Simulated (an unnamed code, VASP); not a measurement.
# Cross-check of EuAg4Sb2 between VASP and the unnamed code, part 2 of 3

Wanted: the spread between two codes on one cell, functional and k mesh. The cell is taken from a series of VASP runs on this material, whose earlier steps may have relaxed, scaled or displaced it; both programs get it as it stands.

VASP 6.6.1 and the unnamed code.

So far. Step 2 (VASP: single point, PBEsol, DFT+U): The cell holds one magnetic atom, so no antiferromagnetic order fits into it. Experiment finds antiferromagnetic order in this phase (below 10.5 K, arxiv:2406.18252), so this ferromagnetic run describes another state.

### 3. The unnamed code: single point, PBEsol, DFT+U

Level of this step: the unnamed code beside VASP: Kohn-Sham DFT, plane waves, PBEsol, DFT+U (unnamed code).

The unnamed code runs on its default PAW (the set named soft_2) files.

The same cell, functional, mesh and smearing now go to the unnamed code, which takes its cutoff from its data sets.

File input.yaml:

```yaml
crystal:
  lattice:
    - [2.3332787464, 1.3471191123, 8.1510520038]
    - [-2.3332787464, 1.3471191123, 8.1510520038]
    - [0.0, -2.6942382246, 8.1510520038]
  atoms:
    - { symbol: Eu, position: [0.0, 0.0, 0.0], spin: 7.0 }
    - { symbol: Ag, position: [0.1430778566, 0.1430778566, 0.1430778566] }
    - { symbol: Ag, position: [0.8569221434, 0.8569221434, 0.8569221434] }
    - { symbol: Ag, position: [0.4358117185, 0.4358117185, 0.4358117185] }
    - { symbol: Ag, position: [0.5641882815, 0.5641882815, 0.5641882815] }
    - { symbol: Sb, position: [0.2577397176, 0.2577397176, 0.2577397176] }
    - { symbol: Sb, position: [0.7422602824, 0.7422602824, 0.7422602824] }
hamiltonian:
  xc: pbesol
  pseudopotentials: { kind: paw }
  hubbard: { sites: [{ species: Eu, l: f, u_eff: 7.0 }] }
magnetization:
  spin_polarized: true
kpoints:
  mp_grid: { grid: [6, 6, 6] }
scf:
  occupations: { method: methfessel_paxton, width: 0.2 }
  n_extra_bands: 10
output:
  forces: true
  stress: true
  eigenvalues: true
```

The run is started by

```
$ dft run input.yaml --threads 4 --pin off --max-ram 9216MiB --backend cpu --events-out ev --progress --plain --runs-dir out
```

Numbers of over 12 decimals in the logs are rounded to 6 here.

The log of the run:

```text
Warning: the band count 72 (scf.n_extra_bands) hosts the net moment |M| = 7.0000 μB (N_el = 123) but caps the reachable moment at 2·n_bands − N_el = 21.0000 μB, below the 78 bands that the automatic rule leaves for it — a moment growing past the seed, or the majority channel's smearing tail, pins there with fewer empty majority states than that count leaves; raise or omit scf.n_extra_bands unless the cap is intended
basis.fft_grid_basis auto: the FFT boxes are laid along the combinations [[1, 0, -1], [0, 1, -1], [0, 0, 1]] of the cell's own vectors, 4.667, 4.667 and 8.585 Å long. The dense box has 32×32×60 points. Along the cell's own vectors, as sized, it would have 60×60×60, 3.52 times as many. Of the 12 symmetry operations that the crystal satisfies within crystal.symmetry.tolerance (time reversal apart; of a slab, those that [...]
Eu: projections on atomic orbitals take those of the free atom [Kr 4d10] 4f7 5s2 5p6 5d0 6s2, of charge +0.00 (hamiltonian.pseudopotentials.projection_atoms); the dataset's partial waves leave at most 1.0e-3 of an orbital's norm unspanned inside its sphere
Ag: projections on atomic orbitals take those of the free atom [Ar 3d10] 4s2 4p6 4d10 5s1, of charge +0.00 (hamiltonian.pseudopotentials.projection_atoms); the dataset's partial waves leave at most 1.2e-5 of an orbital's norm unspanned inside its sphere
Sb: projections on atomic orbitals take those of the free atom [Kr] 4d10 5s2 5p3, of charge +0.00 (hamiltonian.pseudopotentials.projection_atoms); the dataset's partial waves leave at most 3.6e-6 of an orbital's norm unspanned inside its sphere
scf.n_extra_bands = 10 over 62 filled bands (N_el = 123.0): the run solves 72 bands
Engine: dft, aarch64-unknown-linux-gnu
Pseudopotentials: kind: paw
Pseudopotential: Eu, paw, valence charge 17, recommended cutoff 420 eV (normal), Eu.paw
Pseudopotential: Ag, paw, valence charge 19, recommended cutoff 420 eV (normal), Ag.paw
Pseudopotential: Sb, paw, valence charge 15, recommended cutoff 420 eV (normal), Sb.paw
Functional definition: PBEsol
  exchange = pbesol_x
  correlation = pbesol_c
Crystal: 7 atoms, lattice volume = 153.723 Å³
Basis set: ecut = 420 eV, 3039 PW (Γ), FFT grids on a1−a3, a2−a3, a3, exchange–correlation on 64×64×120 points (8 copies of the dense FFT grid, shifted against one another)
Bands: 77, of which v1, the nominal top of the filled ones, is band 62 counted from 1 (61 counted from 0)
Symmetry: 12 space group operations
Space group: R-3m (ITA 166), of the structure as read, at distance tolerance 5.4e-5 Å
Magnetic group: BNS 166.97 (UNI 1327), of the structure as read, at distance tolerance 5.4e-5 Å
k-points: 32 of 216
Non-local potential: Eu, projectors of the file, l = 0: 3, l = 1: 2, l = 2: 2, l = 3: 3
Non-local potential: Ag, projectors of the file, l = 0: 3, l = 1: 2, l = 2: 2, l = 3: 1
Non-local potential: Sb, projectors of the file, l = 0: 2, l = 1: 2, l = 2: 2, l = 3: 2
PAW form: soft (Blöchl's): semilocal exchange-correlation on the pseudo side does not see the compensation charge
PAW frozen core: Eu, regenerated for the run's functional, and the local potential with it (the file was generated under x = pbe(κ = 0.804, μ = 0.219515), c = pbe(β = 0.066725))
PAW frozen core: Ag, regenerated for the run's functional, and the local potential with it (the file was generated under x = pbe(κ = 0.804, μ = 0.219515), c = pbe(β = 0.066725))
PAW frozen core: Sb, regenerated for the run's functional, and the local potential with it (the file was generated under x = pbe(κ = 0.804, μ = 0.219515), c = pbe(β = 0.066725))
PAW one-centre angular grid: Eu, 590 points (default); XC on 64 Gauss nodes
PAW one-centre angular grid: Ag, 590 points (default); XC on 64 Gauss nodes
PAW one-centre angular grid: Sb, 590 points (default); XC on 64 Gauss nodes
Initial density: superposition of atomic densities (chi_scale 0.1, normalization cell, long waves kept (reshape's long-wave potential 0.07 eV rms))
Initial wavefunctions: pseudopotential atomic-orbital guess
Functional: x = pbesol(κ = 0.804, μ = 0.123457), c = pbesol(β = 0.046)
SCF iter   1: F=—  HF=-51571.484858 eV  |F-HF|=—  |Δ(HF+E_count)|=         —  Δρ=4.56e-2 (↑4.56e-2 ↓3.42e-2)  dr2=1.14e1  dr2_m=5.68e-1  M=7.063 μB ∫|m|=7.219 μB  β_m=0.30  ethr=3.10e-3  ⟨swp⟩=5.9  Hψ=16392  notcnv=0  defer=6
preconditioner: auto → Kerker (q_TF=auto, 2.629 Å⁻¹)  [metal: Δε(μ)=0.030 eV  Ē_g=9.568 eV  σ=0.200 eV  W_gap=0.13  n_scr=42 (ndim 8)  ℏωp=24.9 eV  f_vac=0.000  D(μ)=1.98/eV (n_scr^D=2)]
spin=Collinear: Kerker preconditioning applied to the charge; magnetization (m = ρ↑ − ρ↓) channel mixes plain (no charge-response kernel on spin).
SCF iter   2: F=—  HF=-51571.042240 eV  |F-HF|=—  |Δ(HF+E_count)|=   4.43e-1  Δρ=2.62e-2 (↑2.62e-2 ↓1.92e-2)  dr2=3.88e0  dr2_m=2.35e-1  M=7.036 μB ∫|m|=7.211 μB  β_m=0.45  ethr=3.10e-3  ⟨swp⟩=3.4  Hψ=8838  notcnv=0
SCF iter   3: F=—  HF=-51571.534441 eV  |F-HF|=—  |Δ(HF+E_count)|=   4.92e-1  Δρ=9.97e-3 (↑9.97e-3 ↓6.80e-3)  dr2=6.31e-1  dr2_m=2.48e-2  M=7.055 μB ∫|m|=7.232 μB  β_m=0.63  ethr=3.10e-3  ⟨swp⟩=3.3  Hψ=10824  notcnv=0
[...]
SCF iter   8: F=—  HF=-51571.592504 eV  |F-HF|=—  |Δ(HF+E_count)|=   4.10e-6  Δρ=7.95e-5 (↑7.95e-5 ↓7.20e-5)  dr2=3.52e-5  dr2_m=6.21e-7  M=7.058 μB ∫|m|=7.215 μB  β_m=0.91  ethr=1.31e-7  ⟨swp⟩=2.0  Hψ=8656  notcnv=0
Bands: 72, of which v1, the nominal top of the filled ones, is band 62 counted from 1 (61 counted from 0)
Initial density: handed on by an earlier stage of this run
iter 1 solved again at ethr=2.94e-8 eV; its pass at ethr=8.13e-7 eV (dr2=3.62e-5 eV) is discarded
SCF iter   1: F=—  HF=-51571.592509 eV  |F-HF|=—  |Δ(HF+E_count)|=         —  Δρ=7.15e-5 (↑7.02e-5 ↓7.15e-5)  dr2=3.37e-5  dr2_m=9.04e-8  M=7.057 μB ∫|m|=7.215 μB  ethr=2.94e-8  ⟨swp⟩=2.0  Hψ=33748  notcnv=0
iteration 1: the SCF starts in the orbital order of the open f shells that the search before it chose, by its bands or by converging an SCF in each of two, with that order's moments; no other order was found more than 0.2 meV higher (one found slightly lower counts as degenerate)
preconditioner: auto → Kerker (q_TF=auto, 2.629 Å⁻¹)  [metal: Δε(μ)=0.010 eV  Ē_g=9.498 eV  σ=0.200 eV  W_gap=0.04  n_scr=42 (ndim 8)  ℏωp=24.9 eV  f_vac=0.000  D(μ)=1.46/eV (n_scr^D=2)]
spin=Collinear: Kerker preconditioning applied to the charge; magnetization (m = ρ↑ − ρ↓) channel mixes plain (no charge-response kernel on spin).
SCF iter   2: F=—  HF=-51571.592539 eV  |F-HF|=—  |Δ(HF+E_count)|=   3.00e-5  Δρ=1.33e-4 (↑1.33e-4 ↓1.26e-4)  dr2=1.20e-4  dr2_m=4.13e-7  M=7.057 μB ∫|m|=7.215 μB  β_m=0.30  ethr=2.74e-8  ⟨swp⟩=2.2  Hψ=8578  notcnv=0
SCF iter   3: F=—  HF=-51571.592517 eV  |F-HF|=—  |Δ(HF+E_count)|=   2.24e-5  S|Δr|=    0.00e0  Δρ=5.91e-5 (↑5.91e-5 ↓5.70e-5)  dr2=3.47e-5  dr2_m=3.59e-8  M=7.057 μB ∫|m|=7.214 μB  β_m=0.42  ethr=2.74e-8  ⟨swp⟩=2.0  Hψ=6508  notcnv=0
SCF iter   4: F=—  HF=-51571.592509 eV  |F-HF|=—  |Δ(HF+E_count)|=   7.88e-6  S|Δr|=    0.00e0  Δρ=1.59e-5 (↑1.59e-5 ↓1.55e-5)  dr2=5.34e-6  dr2_m=1.27e-9  M=7.057 μB ∫|m|=7.214 μB  β_m=0.69  ethr=2.74e-8  ⟨swp⟩=2.0  Hψ=6266  notcnv=0
SCF iter   5: F=—  HF=-51571.592508 eV  |F-HF|=—  |Δ(HF+E_count)|=   1.13e-6  S|Δr|=    0.00e0  Δρ=1.22e-5 (↑1.22e-5 ↓4.98e-6)  dr2=9.16e-7  dr2_m=4.34e-8  M=7.057 μB ∫|m|=7.214 μB  β_m=0.60  ethr=4.34e-9  ⟨swp⟩=2.0  Hψ=7495  notcnv=0
SCF iter   6: F=—  HF=-51571.592507 eV  |F-HF|=—  |Δ(HF+E_count)|=   2.48e-7  S|Δr|=    0.00e0  Δρ=2.96e-6 (↑2.68e-6 ↓2.96e-6)  dr2=1.45e-7  dr2_m=2.12e-10  M=7.057 μB ∫|m|=7.214 μB  β_m=0.79  ethr=7.45e-10  ⟨swp⟩=2.0  Hψ=6138  notcnv=0
SCF iter   7: F=-51571.592507 eV  HF=-51571.592507 eV  |F-HF|=1.01e-8  |Δ(HF+E_count)|=   2.68e-8  S|Δr|=    0.00e0  Δρ=1.32e-6 (↑1.16e-6 ↓1.32e-6)  dr2=1.50e-8  dr2_m=3.64e-11  M=7.057 μB ∫|m|=7.214 μB  ethr=8.13e-11  ⟨swp⟩=5.8  Hψ=17472  notcnv=0
SCF 1 converged in 7 iterations: F = -51571.592507 eV  dr2 = 1.50e-8
  greatest PAW one-centre occupation: 1.001 electrons in one spin orbital (limit 2), on the Ag atom at site 4 (counted from 0), in its partial waves of l = 0
this state was not tested for a lower state beside it, because cold or Methfessel-Paxton smearing, or corrected tetrahedra, fill the levels in a way that the test cannot read (fill_not_monotonic; see scf.lower_state_search)
SCF converged after 15 iterations (8 of them in the search for the orbital order of the open f shells)
Magnetization: 7.0574 μB (65.0287 up, 57.9713 down)
Absolute magnetization: 7.2168 μB (∫|ρ↑−ρ↓|, with the PAW one-centre terms)
Spin contamination: 0.0269 ħ² per cell (⟨S²⟩ above its minimum at these occupations)
Per-site moments (μB) at R_I (Å): [(6.930826, 1.347801), (-0.00242058, 1.156586), (-0.00242058, 1.156586), (-0.00526154, 1.143981), (-0.00526154, 1.143981), (-0.017853, 1.143981), (-0.017853, 1.143981)]
Free energy (F): -51571.592507 eV
Harris-Foulkes:  -51571.592507 eV  (|F-HF|=1.01e-8)
Internal energy: -51571.592616 eV  (E = F + TS)
E sigma→0 (E₀):  -51571.592535 eV
Entropy (-TS):   0.000108 eV (0.015 meV/atom)
Fermi energy:    14.273670 eV
Step filling:    the computed levels leave a gap of 0.0099 eV = 0.0 smearing widths at the electron count; against every level under it full and every level over it empty, smearing changes F+E_penalty+E_count by +1.244 meV and its σ→0 estimate by +1.217 meV
--- Per-component energies (eV) ---
  E_band       = -1369.558853
  E_kinetic    = 2878.871153
  E_local      = -16687.153260  (includes V_loc(G=0)·N_el)
  E_nonlocal   = 1544.174767
  E_hartree    = 7560.810929
  E_xc         = -1186.214180
  E_vxc        = -1334.060518  (∫ρ·V_xc dr)
  E_hubbard    = 0.124800  (on-site DFT+U / exact-exchange correction)
  E_vhub       = -24.197047  (the Hubbard potential's part of the band-sum identity)
  E_paw        = -30632.604749  (= ΣΔE_a)
  E_vpaw       = -2868.811895  (= ΣTr[D̂ρ^β])
  E_aug_tail   = 0.001180  (compensation charges beyond the density's cutoff)
  E_ewald      = -15052.144758
  E_core_change = 2.541501  (= ΣΔE_core)
  E_smearing   = 0.000108  (= −TS)
  E_closure    = 0.000000  (closes the sum)
  Σ components = -51571.592507   (vs F -51571.592507, Δ=0.00e0)
--- Forces (eV/Å), atoms counted from 1 ---
  atom   1  Eu     0.00000000     0.00000000     0.00000000
  atom   2  Ag     0.00000000     0.00000000    -0.01043228
  atom   3  Ag    -0.00000000    -0.00000000     0.01043228
  atom   4  Ag    -0.00000000     0.00000000     0.00281068
  atom   5  Ag     0.00000000    -0.00000000    -0.00281068
  atom   6  Sb    -0.00000000     0.00000000     0.02851600
  atom   7  Sb     0.00000000    -0.00000000    -0.02851600
  max |Σ_I F_I| component: 6.94e-18 eV/Å
--- Stress (GPa, compression-positive) ---
       -0.038739      -0.000000      -0.000000
       -0.000000      -0.038739       0.000000
       -0.000000       0.000000      -0.111657
  P = ⅓ Tr σ = -0.0630 GPa (-0.630 kbar)
--- Band table (eV; the first three rows and the last of 64) ---
  k-point 0 ↑: bands = [... 58 lower, 11.6953, 11.7290, 13.6019, 13.6019, 13.7318, 14.4606, 15.0229, 15.0229, ... 6 higher]
  k-point 1 ↑: bands = [... 58 lower, 11.6926, 11.7083, 12.4642, 13.0819, 13.4125, 14.1271, 14.1826, 15.2511, ... 6 higher]
  k-point 2 ↑: bands = [... 58 lower, 11.6772, 11.6973, 11.7157, 11.9193, 12.4333, 12.9186, 13.8361, 15.0268, ... 6 higher]
  k-point 31 ↓: bands = [... 58 lower, 14.8882, 15.4523, 16.6765, 16.6765, 17.0271, 17.8471, 17.8471, 18.1068, ... 6 higher]
Occupation matrices written to <dir>
```

Run time: 36 s. Hardware: 4 threads of Arm Neoverse V2, shared host; peak memory 1 GiB; 2.3 min of CPU time.

In the SCF lines HF is the Harris–Foulkes energy and dr2 the Hartree energy of the density residual, in eV; the loop may stop once dr2 is under the threshold and the program's other checks hold. Hψ counts applications of the Hamiltonian.

The run ends at a pressure of -0.06 GPa, with forces up to 0.029 eV/Å.

### 4. Side by side

Known differences besides the potentials themselves: U acts on the PAW sphere in VASP and on atomic orbitals in the unnamed code, so only states and trends compare; the data sets hold 123 valence electrons in the unnamed code (default PAW (the set named soft_2) files) and 71 in VASP; the cutoff is 420 eV in the unnamed code and 450 eV in VASP; the unnamed code makes its cores anew for this functional, VASP keeps those of its PBE data sets; site moments are counted in spheres of each program's own size. Total energies have different zeros and are not compared.

Compared:

| quantity | unnamed code | VASP | difference |
| --- | --- | --- | --- |
| pressure (GPa) | -0.06 | 0.01 | -0.07 |
| pressure without the unnamed code's Pulay correction (GPa) | -0.12 | 0.01 | -0.13 |
| total moment (μB) | 7.06 | 7.05 | +0.01 |
| moment on Eu1 (μB) | 6.93 | 6.76 | +0.17 |

At this near-relaxed geometry the largest component of a force difference is 29 meV/Å. The unnamed code's pressure holds a Pulay correction of 0.06 GPa; VASP's holds none.

### 5. The unnamed code: band structure, PBEsol, DFT+U

With cell and atoms fixed, the geometry can't cause a difference; cores, projectors, grids and the points listed under the comparison can.

The cell is taken from a series of VASP runs on this material, whose earlier steps may have relaxed, scaled or displaced it; both programs get it as it stands.

File input.yaml:

```yaml
crystal:
  lattice:
    - [2.3332787464, 1.3471191123, 8.1510520038]
    - [-2.3332787464, 1.3471191123, 8.1510520038]
    - [0.0, -2.6942382246, 8.1510520038]
  atoms:
    - { symbol: Eu, position: [0.0, 0.0, 0.0], spin: 6.756 }
    - { symbol: Ag, position: [0.1430778566, 0.1430778566, 0.1430778566], spin: -0.002 }
    - { symbol: Ag, position: [0.8569221434, 0.8569221434, 0.8569221434], spin: -0.002 }
    - { symbol: Ag, position: [0.4358117185, 0.4358117185, 0.4358117185], spin: -0.006 }
    - { symbol: Ag, position: [0.5641882815, 0.5641882815, 0.5641882815], spin: -0.006 }
    - { symbol: Sb, position: [0.2577397176, 0.2577397176, 0.2577397176], spin: -0.018 }
    - { symbol: Sb, position: [0.7422602824, 0.7422602824, 0.7422602824], spin: -0.018 }
hamiltonian:
  xc: pbesol
  pseudopotentials: { kind: paw }
  hubbard: { sites: [{ species: Eu, l: f, u_eff: 7.0 }] }
magnetization:
  spin_polarized: true
kpoints:
  mp_grid: { grid: [6, 6, 6] }
  band_path:
    path:
      - [0.0, 0.0, 0.0]
      - [0.13636, 0.0, 0.0]
      - [0.31818, 0.0, 0.0]
      - [0.5, 0.0, 0.0]
      - [0.5, 0.03361, -0.03361]
      - [0.5, 0.10084, -0.10084]
      - [0.5, 0.16807, -0.16807]
      - [0.78648, 0.5, 0.21352]
      - [0.67189, 0.5, 0.32811]
      - [0.5573, 0.5, 0.4427]
      - [0.5, 0.5, 0.5]
      - [0.31818, 0.31818, 0.31818]
      - [0.13636, 0.13636, 0.13636]
      - [0.0, 0.0, 0.0]
      - [0.09339, 0.0, -0.09339]
      - [0.21792, 0.0, -0.21792]
      - [0.34244, 0.0, -0.34244]
      - [0.62891, 0.37109, 0.0]
      - [0.57162, 0.42838, 0.0]
      - [0.51432, 0.48568, 0.0]
      - [0.51432, 0.51432, 0.01681]
      - [0.57162, 0.57162, 0.08403]
      - [0.62891, 0.62891, 0.15126]
      - [0.65756, 0.65756, 0.18488]
      - [0.60027, 0.60027, 0.29947]
      - [0.54297, 0.54297, 0.41406]
      - [0.5, 0.5, 0.5]
      - [0.58594, 0.09339, 0.09339]
      - [0.70053, 0.21792, 0.21792]
      - [0.81512, 0.34244, 0.34244]
    npoints: 1
scf:
  occupations: { method: methfessel_paxton, width: 0.2 }
  n_extra_bands: 14
output:
  forces: true
  stress: true
  eigenvalues: true
  write_density: true
  write_potential: true
  elf: true
  volumetric_format: npy
```

The log of the run:

```text
[...]
Crystal: 7 atoms, lattice volume = 153.723 Å³
Basis set: ecut = 420 eV, 3039 PW (Γ), FFT grids on a1−a2, a2, −a2+a3, exchange–correlation on 64×120×64 points (8 copies of the dense FFT grid, shifted against one another)
Bands: 77, of which v1, the nominal top of the filled ones, is band 62 counted from 1 (61 counted from 0)
[...]
k-point 1 ↑: bands = [... 58 lower, 11.6924, 11.7081, 12.4642, 13.0819, 13.4124, 14.1271, 14.1826, 15.2511, ... 10 higher]
  k-point 2 ↑: bands = [... 58 lower, 11.6771, 11.6971, 11.7156, 11.9192, 12.4332, 12.9186, 13.8361, 15.0267, ... 10 higher]
  k-point 31 ↓: bands = [... 58 lower, 14.8882, 15.4523, 16.6764, 16.6764, 17.0271, 17.8471, 17.8471, 18.1068, ... 10 higher]
Occupation matrices written to <dir>
[key lines of the parts left out:]
SCF converged after 16 iterations (8 of them in the search for the orbital order of the open f shells)
Magnetization: 7.0574 μB (65.0287 up, 57.9713 down)
Free energy (F): -51571.592507 eV
Fermi energy:    14.273664 eV
P = ⅓ Tr σ = -0.0630 GPa (-0.630 kbar)
```

It took 51 s on 4 threads; peak memory 1 GiB; 3.2 min of CPU time.

(Part 2 of 3 ends here.)

[Lines on the potential files, build, host, timing and source positions are cut from VASP's logs without a mark.]

[Logs are printed without paths, hosts, clocks, repeated set-up lines and the standing remarks that a program may print on its own settings, such as how far it seeks lower states.]

[Hosts, paths, dates, database ids (printed as entryN), source tags and the programs' standing remarks are cut or masked in the printed files.]
